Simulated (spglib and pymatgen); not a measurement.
```cif
data_B4F4O16Pb12
_chemical_formula_sum 'B4 Pb12 O16 F4'
_space_group_name_H-M_alt 'Pbcm'
_space_group_IT_number 57
_space_group_name_Hall '-P 2c 2b'
_cell_length_a 7.77748
_cell_length_b 6.63050
_cell_length_c 12.15854
_cell_angle_alpha 90.000
_cell_angle_beta 90.000
_cell_angle_gamma 90.000
loop_
_atom_site_label
_atom_site_type_symbol
_atom_site_symmetry_multiplicity
_atom_site_Wyckoff_symbol
_atom_site_fract_x
_atom_site_fract_y
_atom_site_fract_z
_atom_site_occupancy
B1 B 4 c 0.02092 0.75000 0.00000 1
Pb1 Pb 8 e 0.32947 0.03033 0.10480 1
Pb2 Pb 4 d 0.10644 0.56167 0.25000 1
O1 O 4 d 0.19216 0.91402 0.25000 1
O2 O 8 e 0.06770 0.20294 0.09589 1
O3 O 4 c 0.20042 0.75000 0.00000 1
F1 F 4 d 0.42383 0.29939 0.25000 1
```

Question: Compute the powder pattern for Cu Kα1 radiation (λ = 1.54056 Å).

Answer: Simulated powder pattern, Cu Kα1, λ = 1.54056 Å (kinematic, ideal powder, no thermal factors, no anomalous dispersion; the 30 strongest lines at most, above 1 %, up to 2θ = 90°):

| 2θ (°) | I/Imax (%) | hkl |
|---|---|---|
| 14.56 | 6.0 | (002) |
| 18.51 | 20 | (102) |
| 19.03 | 17 | (111) |
| 26.55 | 6.9 | (210) |
| 26.87 | 32 | (020) |
| 27.56 | 77 | (211) |
| 27.87 | 13 | (021) |
| 28.22 | 100 | (113) |
| 31.58 | 19 | (104) |
| 32.83 | 15 | (122) |
| 34.57 | 7.5 | (300) |
| 35.55 | 5.8 | (220) |
| 36.85 | 7.5 | (123) |
| 37.52 | 6.0 | (204) |
| 37.96 | 9.5 | (311) |
| 41.93 | 16 | (124) |
| 44.32 | 7.8 | (320) |
| 44.68 | 11 | (006) |
| 45.14 | 5.9 | (132) |
| 45.97 | 16 | (304) |
| 46.75 | 6.5 | (224) |
| 47.27 | 9.4 | (230) |
| 47.89 | 10.0 | (231) |
| 48.30 | 12 | (133) |
| 52.48 | 8.0 | (134) |
| 52.91 | 7.8 | (026) |
| 54.05 | 14 | (324) |
| 54.06 | 17 | (413) |
| 55.94 | 11 | (041)+(117) |
| 59.92 | 17 | (217) |

Structure: Materials Project mp-1201056, relaxed with DFT. By spglib and pymatgen, symprec 0.01 Å.
